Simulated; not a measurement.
Input for the program: R-r2SCAN/def2-TZVPPD on CH2F2 (SMILES FCF). Files ending in .json are basis or fitting sets from the Basis Set Exchange.

Input for the program:
```yaml
crystal:
  periodic: [false, false, false]
  atoms:
    - {symbol: F, position_ang: [0.56775297, 0.65024915, 2.96291849]}
    - {symbol: C, position_ang: [-0.46301532, 0.03809762, 3.61550871]}
    - {symbol: F, position_ang: [-0.13522480, -1.27132952, 3.79942379]}
    - {symbol: H, position_ang: [-1.35115444, 0.09172905, 2.98564935]}
    - {symbol: H, position_ang: [-0.58303914, 0.50979798, 4.59196060]}
basis:
  gaussian:
    orbitals: def2-TZVPPD.json
hamiltonian:
  xc: {name: r2SCAN}
scf: {lower_state_search: off}
```

The head of its log:

```
WARN dft: RAYON_NUM_THREADS=1 ignored (pool sized by the plan → 1); use --threads N
Functional definition: r2SCAN
these checks for a lower state are left out or cut short: stability, starts, cluster_reference, orbital_swaps, neighbouring_geometries, increment
integrals: 0.04 GiB planned
686 factors; their error is unknown
mean field: 0.46 GiB planned
mean field evaluation 1: about -6501.5847 eV, gradient 3.2e1 eV
mean field evaluation 2: about -6501.0619 eV, gradient 3.9e1 eV
```

Question: Give the final energy of this run.

Answer: -238.9875 hartree.
